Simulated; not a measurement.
# Random alloy of the MnP-type NiSi-NiGe line, x = 0.875 (64 atoms): geometry optimisation, part 3 of 3

Wanted: the relaxed structure of random alloy of the MnP-type NiSi-NiGe line, x = 0.875 (64 atoms) and its electronic structure.

Kohn-Sham DFT, PBE, PAW (set soft_2), plane waves.

The cell: 32 Ni, 28 Ge and 4 Si. The host structure and its lattice constant were typed by rule, without a check against the phase diagram. The main run has no spin polarisation.

So far. Step 3 (Cell and atoms relaxed): The relaxation changed the energy by -16.4 meV/atom, and atoms moved by 0.072 Å r.m.s., 0.14 Å at most. Step 6 (K-mesh 3×4×3): Forces differ from those of the single point at the relaxed geometry by 9.2 meV/Å r.m.s.; the energy by +4.4 meV/atom and the pressure by +0.075 GPa. It took 20 s and 10 cycles; the reference's time can't be set against it, since the two runs asked for unlike analyses.

**7. Functional r2SCAN (500 eV)**

The meta-GGA r2SCAN uses the kinetic energy density as well as the density and its gradient. Besides, the cutoff goes from 420 to 500 eV.

This step: Kohn-Sham DFT, r2SCAN, PAW (set soft_2), plane waves.

File input.yaml:

```yaml
crystal:
  lattice:
    - [10.83595, 0.00075, 0.00017]
    - [0.00048, 6.82459, -0.00021]
    - [0.00018, -0.00036, 11.72144]
  atoms:
    [... the 64 atom lines of step 5 ...]
kpoints:
  mp_grid: { grid: [2, 3, 2] }
hamiltonian:
  xc: r2scan
scf:
  occupations: { method: fermi_dirac, width: 0.1 }
output:
  forces: true
  stress: true
  populations: true
  dos:
    method: { smearing: { sigma: 0.08 } }
    de: 0.05
    projected: { site_lists: { Ge: [Ge], Ni: [Ni], Si: [Si] } }
  eigenvalues: true
```

Launch:

```bash
dft run input.yaml --threads 6 --pin off --max-ram 102400MiB --backend cuda --events-out ev --progress --plain --runs-dir out
```

Numbers of over 12 decimals in the logs are rounded to 6 here.

The log of the run:

```text
[...]
GPU FFT provider: cuFFT
GPU libraries: cuBLAS 13.8.2, cuFFT 12.4.0, cuSOLVER 12.3.4
Crystal: 64 atoms, lattice volume = 866.811 Å³
Basis set: ecut = 500 eV, 22043 PW (Γ), exchange–correlation on 320×200×360 points (64 copies of the dense FFT grid, shifted against one another)
Bands: 591, of which v1, the nominal top of the filled ones, is band 492 counted from 1 (491 counted from 0)
Symmetry: 1 space group operations
[...]
k-points: 8 of 12 (time reversal used)
[...]
GPU buffer pool allocated for 360000 grid points (all kernels)
[...]
SCF iter   1: F=—  HF=-310103.456653 eV  |F-HF|=—  |Δ(HF+E_count)|=         —  Δρ=2.48e-2  dr2=4.03e0  dr2_τ=1.49e0  ethr=1.77e-3  ⟨swp⟩=5.0  Hψ=15962  notcnv=0  defer=255
[...]
SCF iter  18: F=—  HF=-310105.305781 eV  |F-HF|=—  |Δ(HF+E_count)|=   2.72e-8  Δρ=3.46e-6  dr2=1.39e-7  dr2_τ=7.07e-10  ethr=4.43e-11  ⟨swp⟩=2.0  Hψ=5581  notcnv=0  defer=461
SCF iter  19: F=-310105.305781 eV  HF=-310105.305781 eV  |F-HF|=4.10e-8  |Δ(HF+E_count)|=   2.85e-9  Δρ=2.58e-6  dr2=7.56e-8  dr2_τ=2.68e-10  ethr=1.02e-11  ⟨swp⟩=10.0  Hψ=23787  notcnv=0
SCF 1 converged in 19 iterations: F = -310105.305781 eV  dr2 = 7.56e-8
[...]
SCF converged after 19 iterations
Free energy (F): -310105.305781 eV
[...]
Internal energy: -310104.814581 eV  (E = F + TS)
E sigma→0 (E₀):  -310105.060181 eV
Entropy (-TS):   -0.491201 eV (-7.675 meV/atom)
Fermi energy:    14.858793 eV
[...]
Σ components = -310105.305781   (vs F -310105.305781, Δ=0.00e0)
--- Forces (eV/Å), atoms counted from 1 ---
  atom   1  Ni    -0.09850393    -0.02051744     0.08887213
  atom   2  Ni     0.06692195     0.00117959     0.08318287
  atom   3  Ni     0.06442647     0.02680827    -0.08620889
  atom   4  Ni    -0.08333734    -0.04006162    -0.08318878
[...]
atom  64  Ge     0.04592415    -0.00826619     0.08035048
  max |Σ_I F_I| component: 8.28e-6 eV/Å
--- Stress (GPa, compression-positive) ---
       -5.553457      -0.005198      -0.003870
       -0.005197      -4.649519      -0.001615
       -0.003870      -0.001615      -4.756186
  P = ⅓ Tr σ = -4.9864 GPa (-49.864 kbar)
--- Band table (eV; the first three rows and the last of 8) ---
[...]
--- Löwdin populations: 64 sites ---
  site symbol       q [e]
     0     Ni     17.4721
     1     Ni     17.4751
     2     Ni     17.4756
[...]
63     Ge     14.3583
  spilling = 0.005991 (of n_electrons = 984.000000)
```

Elapsed: 14 s, on 1 × NVIDIA H100 80GB HBM3 with 6 threads of AMD EPYC 7R13 (Zen 3), shared host; peak memory 2.6 GiB.

That memory is the host's; the program planned up to 22.3 GiB on the GPU.

Geometry and reference: those of the single point at the relaxed geometry.

Forces differ from those of the single point at the relaxed geometry by 57 meV/Å r.m.s.; the pressure by -5.0 GPa.

**8. Functional PBEsol**

PBEsol restores the gradient expansion of exchange for slowly varying densities and usually gives shorter bonds in solids than PBE.

This step: Kohn-Sham DFT, PBEsol, PAW (set soft_2), plane waves.

Edit input.yaml of step 7 so:

```diff
@@ -10,3 +10,3 @@
 hamiltonian:
-  xc: r2scan
+  xc: pbesol
 scf:
```

The log of the run:

```text
[...]
GPU FFT provider: cuFFT
GPU libraries: cuBLAS 13.8.2, cuFFT 12.4.0, cuSOLVER 12.3.4
Crystal: 64 atoms, lattice volume = 866.811 Å³
Basis set: ecut = 420 eV, 16941 PW (Γ), exchange–correlation on 150×96×160 points (8 copies of the dense FFT grid, shifted against one another)
Bands: 591, of which v1, the nominal top of the filled ones, is band 492 counted from 1 (491 counted from 0)
Symmetry: 1 space group operations
[...]
k-points: 8 of 12 (time reversal used)
[...]
GPU buffer pool allocated for 288000 grid points (all kernels)
[...]
SCF iter   1: F=—  HF=-307368.324800 eV  |F-HF|=—  |Δ(HF+E_count)|=         —  Δρ=1.85e-2  dr2=1.74e0  ethr=1.77e-3  ⟨swp⟩=5.0  Hψ=15633  notcnv=0  defer=233
[...]
SCF iter   9: F=—  HF=-307368.091810 eV  |F-HF|=—  |Δ(HF+E_count)|=   1.63e-7  Δρ=5.24e-6  dr2=4.53e-7  ethr=1.68e-10  ⟨swp⟩=2.0  Hψ=5807  notcnv=0  defer=442
SCF iter  10: F=-307368.091810 eV  HF=-307368.091810 eV  |F-HF|=4.73e-8  |Δ(HF+E_count)|=   4.01e-8  Δρ=2.13e-6  dr2=4.30e-8  ethr=1.02e-11  ⟨swp⟩=8.5  Hψ=22224  notcnv=0
SCF 1 converged in 10 iterations: F = -307368.091810 eV  dr2 = 4.30e-8
[...]
SCF converged after 10 iterations
Free energy (F): -307368.091810 eV
[...]
Internal energy: -307367.553972 eV  (E = F + TS)
E sigma→0 (E₀):  -307367.822891 eV
Entropy (-TS):   -0.537838 eV (-8.404 meV/atom)
Fermi energy:    14.836392 eV
[...]
Σ components = -307368.091810   (vs F -307368.091810, Δ=0.00e0)
--- Forces (eV/Å), atoms counted from 1 ---
  atom   1  Ni    -0.03653875    -0.01164188     0.02043023
  atom   2  Ni     0.01124295     0.00085475     0.02718221
  atom   3  Ni     0.01704771     0.01483261     0.00049930
  atom   4  Ni    -0.02916787    -0.02326197    -0.01013557
[...]
atom  64  Ge     0.06192861    -0.00272504     0.01089049
  max |Σ_I F_I| component: 2.41e-6 eV/Å
--- Stress (GPa, compression-positive) ---
       -6.725023      -0.005828      -0.005249
       -0.005828      -6.361468      -0.002466
       -0.005249      -0.002466      -6.520608
  P = ⅓ Tr σ = -6.5357 GPa (-65.357 kbar)
--- Band table (eV; the first three rows and the last of 8) ---
[...]
--- Löwdin populations: 64 sites ---
  site symbol       q [e]
     0     Ni     17.4759
     1     Ni     17.4787
     2     Ni     17.4789
[...]
63     Ge     14.3496
  spilling = 0.006110 (of n_electrons = 984.000000)
```

Wall time 11 s (1 × NVIDIA H100 80GB HBM3 with 6 threads); peak memory 2.3 GiB.

That memory is the host's; the program planned up to 20.4 GiB on the GPU.

Geometry and reference: those of the single point at the relaxed geometry.

Forces differ from those of the single point at the relaxed geometry by 27 meV/Å r.m.s.; the pressure by -6.5 GPa.

**9. What each setting buys**

Differences are against the single point at the relaxed geometry (Kohn-Sham DFT, PBE, PAW (set soft_2), plane waves), whose r.m.s. force component is 0.00176 eV/Å. Energies are set beside the reference only for runs with its functional, potentials and electron count. Times are for 1 × NVIDIA H100 80GB HBM3 with 6 threads of AMD EPYC 7R13 (Zen 3), shared host. The reference's time includes grids, which some other runs skip.

```tsv
run	Δ force, r.m.s. (meV/Å)	Δ energy (meV/atom)	Δ pressure (GPa)	cycles	time	host memory (GiB)	planned on the GPU (GiB)
reference	-	-	-	10	13 s	2.3	20
k-mesh 3×4×3	9.15	4.38	0.0746	10	20 s	2.4	27
functional r2SCAN (500 eV)	56.5	-	-4.96	19	14 s	2.6	22
functional PBEsol	26.8	-	-6.51	10	11 s	2.3	20
```

**10. Summary of results**

| Item | Value |
| --- | --- |
| energy change in the relaxation | -16.42 meV/atom |
| r.m.s. displacement | 0.072 Å |
| largest displacement | 0.136 Å |
| free energy per atom | -4838.9883 eV/atom |
| density | 7.709 g/cm³ |
| pressure | -0.0247 GPa |
| r.m.s. force component | 0.00176 eV/Å |
| wall time of the 6 DFT runs | 90 s |

Relaxation lowers the energy by 16.4 meV/atom and moves atoms by 0.072 Å r.m.s.; the r.m.s. force component goes from 0.32 to 0.0018 eV/Å. Displacements are taken in the final cell, so they leave out its strain. The cell grew by 0.2 % in volume. First to last step the energy falls by 1.051 eV, across changes of basis; the largest move, 0.14 Å, is that of Ni20. Levels near the Fermi energy are neither full nor empty under the smearing, so no gap is quoted.

Among the changes of functional, dispersion, potentials or spin set against this reference, functional r2SCAN (500 eV) moves the forces most, by 57 meV/Å r.m.s.

[Logs are printed without paths, hosts, clocks, repeated set-up lines and the standing remarks that a program may print on its own settings, such as how far it seeks lower states.]

[Hosts, paths, dates, database ids (printed as entryN), source tags and the programs' standing remarks are cut or masked in the printed files.]
